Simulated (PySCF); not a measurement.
Gas-phase reaction: 2 CH₃Cl = Cl₂ + 2 CH₃

Computed with PySCF and rigid-rotor harmonic-oscillator thermochemistry at 1 bar. 'Table' is the NASA 1993 thermochemical table (part measured, part estimated). † marks an energy on the PBE0/def2-TZVP geometry and frequencies; other levels use their own. MP2 and CCSD(T) freeze the core. 6-31G* has spherical d functions here. Open shells (unrestricted): CH₃ (multiplicity 2); the rest are closed-shell singlets. MP2 isn't extrapolated to the basis-set limit. CCSD(T) isn't extrapolated to the basis-set limit.

Levels: a) MP2/def2-SVP†; b) HF/6-31G*; c) CCSD(T)/def2-TZVPP†; d) r2SCAN/def2-TZVP†; e) LDA/def2-TZVP†.

Task: Order the levels by the distance of their ΔH°(298 K) from the table for this reaction, closest first.

Result: c (-4 kJ), a (+16 kJ), d (-32 kJ), e (+69 kJ), b (-86 kJ)

The table gives 458 kJ. The order holds for this reaction alone, and for the 1993 entries, some of which have been revised since.
